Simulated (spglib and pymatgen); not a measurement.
## Ba₄Re₂NiO₁₂ in R3m

Space group R3m, hexagonal axes (No. 160); a = 5.846 Å, b = 5.846 Å, c = 28.590 Å, α = 90.00°, β = 90.00°, γ = 120.00°

```
atom  site  symmetry       x       y       z
----  ----  --------  ------  ------  ------
Ba      3a        3m  0.0000  0.0000  0.2853
Ba      3a        3m  0.0000  0.0000  0.7125
Ba      3a        3m  0.0000  0.0000  0.1241
Ba      3a        3m  0.0000  0.0000  0.8715
Ni      3a        3m  0.0000  0.0000  0.4095
Re      3a        3m  0.0000  0.0000  0.9988
Re      3a        3m  0.0000  0.0000  0.5063
O       9b        .m  0.0325  0.5162  0.1282
O       9b        .m  0.1760  0.3519  0.2051
O       9b        .m  0.5146  0.0291  0.2967
O       9b        .m  0.1566  0.3132  0.0400
```

**Question.** Do the factor-group analysis of the Γ-point phonons.

**Answer.** Point group 3m, 19 atoms in the primitive cell, 57 modes. Γ = 15A1 + 4A2 + 19E. Acoustic: A1 + E. IR active: 14A1 + 18E. Raman active: 14A1 + 18E. Silent: 4A2. (Labels as in phonopy's character tables, standard setting.)

Coordinates from mp-1228183 of the Materials Project (computed, not measured). By spglib and pymatgen, symprec 0.01 Å.
